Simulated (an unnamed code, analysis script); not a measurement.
## CrO2: spin spirals and exchange

The structure is tetragonal, space group P4_2/mnm (No. 136). Conventional cell: a = 4.421 Å, b = 4.421 Å, c = 2.917 Å, α = 90.00°, β = 90.00°, γ = 90.00°. Cr has 6 O at 1.88 to 1.92 Å nearest. Nearest to O lie 3 Cr at 1.88 to 1.92 Å. Farther neighbours and most contacts between anions are not listed.

```xyz
6
Lattice="4.4210 0.0000 0.0000 0.0000 4.4210 0.0000 0.0000 0.0000 2.9170" Properties=species:S:1:pos:R:3 pbc="T T T"
Cr    0.0000    0.0000    0.0000
Cr    2.2105    2.2105    1.4585
O     1.3307    1.3307    0.0000
O     0.8798    3.5412    1.4585
O     3.0903    3.0903    0.0000
O     3.5412    0.8798    1.4585
```

* method: PBEsol with U = 3.5 eV on Cr d (ortho-atomic projectors), PAW set soft_1 (files made for PBE); spin spirals by the generalised Bloch theorem, no spin–orbit coupling (and 2 further levels or steps)
* program: the unnamed code and analysis script 1
* settings of one run: cutoff 420 eV, 8×8×12 k-mesh, Fermi-Dirac occupations, smearing width 0.05 eV, cone angle 90 °, directions locked on, wavevectors 9, starting moments 1.97 1.97 0 0 0 0 μB
* notes: In doubt: warnings of the run leave room for a lower electronic state (unnamed code), so energies may not be the lowest and differences between runs may mislead. The program’s warnings: filled band counts differ across k points and symmetry auto disabled. No spin model is given, since this treatment keeps to cells with one magnetic atom. States with other phases between the sublattices can lie lower than any point of this path.
* lowest point of the path: q = 0
* highest point: 218 meV a magnetic atom

No spiral that was run lies below the ferromagnetic state at q = 0, and winding the moments costs up to 218 meV a magnetic atom. The moments change by at most 11 % from their size at q = 0, a modest change.

Measured cost of this study's runs, whether or not they are used above (unnamed code, CrO2, 6 atoms, cutoff 420 eV), on shared hosts:

| run | level | k-mesh | hardware | runs | wall time |
| --- | --- | --- | --- | --- | --- |
| SCF | PBEsol+U, spin-polarised | 6×6×10 | 2 threads of Arm Neoverse V2 | 2 | 9.4 s to 2.4 min each |
| SCF, from a saved state | PBEsol+U, spin-polarised | 9×9×13 | 4 threads of Arm Neoverse V2 | 1 | 3.6 s |
| SCF, from a saved state | PBEsol+U, spin spiral | 8×8×12 | 2 threads of Arm Neoverse V2 | 9 | 4.8 to 13 min each |

Each time is that of one step. Some steps read the files of earlier runs, which need not all be listed here.

[Logs and program files are shortened in this print: banners, set-up blocks, solver, clock and traceback lines can be left out without a mark of their own.]

[Logs are printed without paths, hosts, clocks, repeated set-up lines and the standing remarks that a program may print on its own settings, such as how far it seeks lower states.]

[Hosts, paths, dates, database ids (printed as entryN), source tags and the programs' standing remarks are cut or masked in the printed files.]
